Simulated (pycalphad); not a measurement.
Source of the numbers: pycalphad with the COST 507 light-alloy database (1999); pressure 1 atm. The data set is of 1999 and partly superseded. Diffusion is slow at the low end, where real alloys seldom reach equilibrium.

Molar enthalpy of Al-10.82Mg-5.17Li (at.%) in equilibrium (SER reference):

| T (K) | H (kJ/mol) | phases |
|---|---|---|
| 1100 | 31.53 | LIQUID |
| 1050 | 29.93 | LIQUID |
| 1000 | 28.34 | LIQUID |
| 950 | 26.75 | LIQUID |
| 925 | 25.95 | LIQUID |
| 900 | 25.16 | LIQUID |
| 850 | 19.55 | LIQUID + FCC_A1 |
| 800 | 15.03 | FCC_A1 + LIQUID |
| 750 | 12.26 | FCC_A1 + LIQUID |
| 725 | 11.38 | FCC_A1 |
| 700 | 10.65 | FCC_A1 |
| 650 | 9.20 | FCC_A1 |
| 600 | 7.22 | FCC_A1 + ALMG_BETA + ALLI |
| 550 | 5.27 | FCC_A1 + ALMG_BETA + ALLI |
| 500 | 3.52 | FCC_A1 + ALMG_BETA + ALLI |
| 450 | 1.91 | FCC_A1 + ALMG_BETA + ALLI |
| 400 | 0.40 | FCC_A1 + ALMG_BETA + ALLI |
| 350 | -1.00 | FCC_A1 + ALMG_BETA + ALLI |

Cooling from 900 K to 725 K, across the freezing range, releases 13.8 kJ/mol, or 537 J/g. The slope is 32 J/(mol K) in the liquid and 29 J/(mol K) just below the solidus, where it includes any heat of precipitation. Liquidus 877 K, solidus 742 K. Changes were sought between steps of 25 K, so a narrower field can be missed.

Database names, with the compositions (at.%) that they take in these runs: ALMG_BETA: Al 61 Mg 39; ALLI: Al 52 Li 47. FCC_A1 is fcc.
